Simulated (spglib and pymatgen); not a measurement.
SnO: orthorhombic, a = 3.3550 Å, b = 5.6741 Å, c = 4.2220 Å, α = 90.00°, β = 90.00°, γ = 90.00°.

Question: Compute d for (2 0 -1) and (1 2 -2) and their interplanar angle.

Answer: d(2 0 -1) = 1.559 Å, d(1 2 -2) = 1.512 Å, angle between normals 46.9°; both lie in the zone [234].

Question: Compute d for (2 -1 3) and (233) and their interplanar angle.

Answer: d(2 -1 3) = 1.059 Å, d(233) = 0.937 Å, angle between normals 40.4°; both lie in the zone [-3 0 2].

Question: Compute d for (113) and (011) and their interplanar angle.

Answer: d(113) = 1.265 Å, d(011) = 3.387 Å, angle between normals 31.3°; both lie in the zone [-2 -1 1].

The structure is the DFT-relaxed one (GGA, GGA+U or r2SCAN) of Materials Project entry mp-545552. By spglib and pymatgen, symprec 0.01 Å.
